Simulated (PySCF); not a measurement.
Gas-phase reaction: Sb4 + 4 C2H5 + 4 CH4 ⇌ 4 Sb(CH3)3

Computed with PySCF (xtb for GFN2) and rigid-rotor harmonic-oscillator thermochemistry at 1 bar. S°(298 K) at PBE0/def2-TZVP differs from the NASA 1993 table for C2H5 (+9 J/mol/K); whether the harmonic model or the table's entry is off was not settled. † marks an energy on the PBE0/def2-TZVP geometry and frequencies; other levels use their own. MP2 and CCSD(T) freeze the core. Open shells (unrestricted): C2H5 (multiplicity 2); the rest are closed-shell singlets. GFN2 has no spin-polarisation term. Sb: scalar-relativistic def2 core potential, no spin-orbit coupling. MP2 isn't extrapolated to the basis-set limit; its ΔH°(298 K) is -167.2 kJ in def2-SVP and -294.1 kJ in def2-TZVPP. CCSD(T) isn't extrapolated to the basis-set limit. The harmonic model lacks anharmonicity and excited electronic states, which grow with temperature; levels with a mode under 35 cm⁻¹ are left out. Internal rotation in C2H5 is treated as a harmonic vibration of one conformer, which makes the entropy rough. Soft modes under 120 cm⁻¹ make the harmonic entropy rough for Sb(CH3)3.

ΔH° and ΔS° at 298 K: CCSD(T)/def2-SVP† -167 kJ, -698 J/K; GFN2-xTB -383 kJ, -692 J/K; M06-2X/def2-TZVP† -350 kJ, -698 J/K; MP2/def2-TZVPP† -294 kJ, -698 J/K; PBE/def2-SVP -206 kJ, -688 J/K; PBE0/def2-TZVP -230 kJ, -698 J/K.

**Question.** With the heat capacities included, give log10 K (1 bar) at 600, 1600, 1800, 2000, 2500 K from CCSD(T)/def2-SVP†, GFN2-xTB, M06-2X/def2-TZVP†, MP2/def2-TZVPP†, PBE/def2-SVP, PBE0/def2-TZVP.

**Answer.** 
```tsv
T (K)	CCSD(T)/def2-SVP†	GFN2-xTB	M06-2X/def2-TZVP†	MP2/def2-TZVPP†	PBE/def2-SVP	PBE0/def2-TZVP
600	-21.4	-2.3	-5.4	-10.3	-17.4	-15.9
1600	-27.8	-20.4	-21.8	-23.6	-25.8	-25.7
1800	-27.9	-21.3	-22.6	-24.2	-26.1	-26.1
2000	-28.0	-22.1	-23.3	-24.7	-26.3	-26.4
2500	-28.1	-23.2	-24.2	-25.4	-26.6	-26.8
```
